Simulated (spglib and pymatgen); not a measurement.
```cif
data_Cl60Nb12
_chemical_formula_sum 'Nb12 Cl60'
_space_group_name_H-M_alt 'C2/m'
_space_group_IT_number 12
_space_group_name_Hall '-C 2y'
_cell_length_a 18.96410
_cell_length_b 18.17770
_cell_length_c 6.00715
_cell_angle_alpha 90.000
_cell_angle_beta 90.466
_cell_angle_gamma 90.000
loop_
_space_group_symop_operation_xyz
  'x, y, z'
  '-x, -y, -z'
  '-x, y, -z'
  'x, -y, z'
  'x+1/2, y+1/2, z'
  '-x+1/2, -y+1/2, -z'
  '-x+1/2, y+1/2, -z'
  'x+1/2, -y+1/2, z'
loop_
_atom_site_label
_atom_site_type_symbol
_atom_site_symmetry_multiplicity
_atom_site_Wyckoff_symbol
_atom_site_fract_x
_atom_site_fract_y
_atom_site_fract_z
_atom_site_occupancy
Nb1 Nb 8 j 0.33329 0.10992 0.52261 1
Nb2 Nb 4 g 0.00000 0.10994 0.00000 1
Cl1 Cl 8 j 0.06785 0.40298 0.24848 1
Cl2 Cl 8 j 0.38807 0.18887 0.28492 1
Cl3 Cl 8 j 0.05460 0.18901 0.24015 1
Cl4 Cl 8 j 0.09908 0.09695 0.77728 1
Cl5 Cl 4 i 0.05032 0.00000 0.22087 1
Cl6 Cl 4 i 0.21703 0.50000 0.25976 1
Cl7 Cl 8 j 0.22151 0.31105 0.23989 1
Cl8 Cl 8 j 0.23432 0.09691 0.29414 1
Cl9 Cl 4 i 0.38379 0.00000 0.30544 1
```

Which lines does a powder of this crystal give with Cu Kα1 radiation (λ = 1.54056 Å)?

Simulated powder pattern, Cu Kα1, λ = 1.54056 Å (kinematic, ideal powder, no thermal factors, no anomalous dispersion; the 30 strongest lines at most, above 1 %, up to 2θ = 90°):

```json
[
 {"2θ (°)": "9.72", "d (Å)": "9.089", "I/Imax (%)": "11", "hkl": "(020)"},
 {"2θ (°)": "14.73", "d (Å)": "6.007", "I/Imax (%)": "8.9", "hkl": "(001)"},
 {"2θ (°)": "14.83", "d (Å)": "5.970", "I/Imax (%)": "100", "hkl": "(310)"},
 {"2θ (°)": "16.18", "d (Å)": "5.474", "I/Imax (%)": "25", "hkl": "(-1 1 1)"},
 {"2θ (°)": "16.25", "d (Å)": "5.450", "I/Imax (%)": "41", "hkl": "(111)"},
 {"2θ (°)": "17.40", "d (Å)": "5.093", "I/Imax (%)": "27", "hkl": "(-2 0 1)"},
 {"2θ (°)": "17.53", "d (Å)": "5.056", "I/Imax (%)": "16", "hkl": "(201)"},
 {"2θ (°)": "19.52", "d (Å)": "4.544", "I/Imax (%)": "35", "hkl": "(040)"},
 {"2θ (°)": "20.28", "d (Å)": "4.374", "I/Imax (%)": "16", "hkl": "(330)"},
 {"2θ (°)": "23.80", "d (Å)": "3.736", "I/Imax (%)": "6.3", "hkl": "(-4 0 1)"},
 {"2θ (°)": "23.99", "d (Å)": "3.707", "I/Imax (%)": "9.5", "hkl": "(401)"},
 {"2θ (°)": "26.26", "d (Å)": "3.391", "I/Imax (%)": "14", "hkl": "(-2 4 1)"},
 {"2θ (°)": "26.35", "d (Å)": "3.380", "I/Imax (%)": "9.3", "hkl": "(241)"},
 {"2θ (°)": "29.09", "d (Å)": "3.067", "I/Imax (%)": "8.1", "hkl": "(151)"},
 {"2θ (°)": "29.72", "d (Å)": "3.003", "I/Imax (%)": "6.6", "hkl": "(002)"},
 {"2θ (°)": "31.86", "d (Å)": "2.806", "I/Imax (%)": "11", "hkl": "(-6 0 1)"},
 {"2θ (°)": "31.99", "d (Å)": "2.795", "I/Imax (%)": "57", "hkl": "(-3 5 1)"},
 {"2θ (°)": "32.08", "d (Å)": "2.788", "I/Imax (%)": "23", "hkl": "(601)"},
 {"2θ (°)": "32.10", "d (Å)": "2.786", "I/Imax (%)": "28", "hkl": "(351)"},
 {"2θ (°)": "35.81", "d (Å)": "2.506", "I/Imax (%)": "6.4", "hkl": "(042)"},
 {"2θ (°)": "41.26", "d (Å)": "2.186", "I/Imax (%)": "14", "hkl": "(-6 0 2)"},
 {"2θ (°)": "41.41", "d (Å)": "2.179", "I/Imax (%)": "24", "hkl": "(-3 5 2)"},
 {"2θ (°)": "41.59", "d (Å)": "2.170", "I/Imax (%)": "18", "hkl": "(352)"},
 {"2θ (°)": "41.61", "d (Å)": "2.168", "I/Imax (%)": "16", "hkl": "(602)"},
 {"2θ (°)": "46.03", "d (Å)": "1.970", "I/Imax (%)": "8.7", "hkl": "(-6 4 2)"},
 {"2θ (°)": "46.36", "d (Å)": "1.957", "I/Imax (%)": "7.7", "hkl": "(642)"},
 {"2θ (°)": "49.99", "d (Å)": "1.823", "I/Imax (%)": "27", "hkl": "(950)"},
 {"2θ (°)": "50.14", "d (Å)": "1.818", "I/Imax (%)": "12", "hkl": "(0 10 0)"},
 {"2θ (°)": "53.72", "d (Å)": "1.705", "I/Imax (%)": "5.8", "hkl": "(443)+(-5 3 3)"},
 {"2θ (°)": "54.34", "d (Å)": "1.687", "I/Imax (%)": "9.1", "hkl": "(353)"}
]
```

Structure: Materials Project mp-23307, relaxed with DFT. (spglib and pymatgen; tolerance 0.01 Å.)
